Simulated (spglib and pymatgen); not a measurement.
Simulated powder pattern, Co Kα, λ = 1.79026 Å (kinematic, ideal powder, no thermal factors, no anomalous dispersion; the 14 strongest lines at most, above 1 %, up to 2θ = 90°):

```
2θ (°)  I/Imax (%)
------  ----------
10.30           14
31.04           15
38.93          100
39.08           21
42.07          8.8
46.79           44
54.22          9.0
58.76           13
62.55           11
64.72          9.9
68.32           15
74.77          7.5
78.27           11
81.53           24
```

Q: Pick the candidate that matches the pattern.
A. PrSbTe, P4/nmm, origin choice 1 (No. 129), a = b = 4.3682 Å, c = 9.6499 Å, α = β = γ = 90.00°
B. PrNdSb, I4/mmm (No. 139), a = b = 4.5961 Å, c = 17.9047 Å, α = β = γ = 90.00°
C. Ba(SbPd)2, I4/mmm (No. 139), a = b = 4.7460 Å, c = 11.1558 Å, α = β = γ = 90.00°
D. PrSb2Pd, P4/nmm, origin choice 1 (No. 129), a = b = 4.5088 Å, c = 9.9762 Å, α = β = γ = 90.00°

A: D, PrSb2Pd, P4/nmm, origin choice 1 (No. 129), a = b = 4.5088 Å, c = 9.9762 Å, α = β = γ = 90.00°

Other candidates: PrSbTe, DFT-relaxed, Materials Project mp-1018936; Ba(SbPd)2, DFT-relaxed, Materials Project mp-6963; PrNdSb, DFT-relaxed, Materials Project mp-1219742.

Coordinates from mp-20532 of the Materials Project (computed, not measured). Analysis: spglib and pymatgen, 0.01 Å.
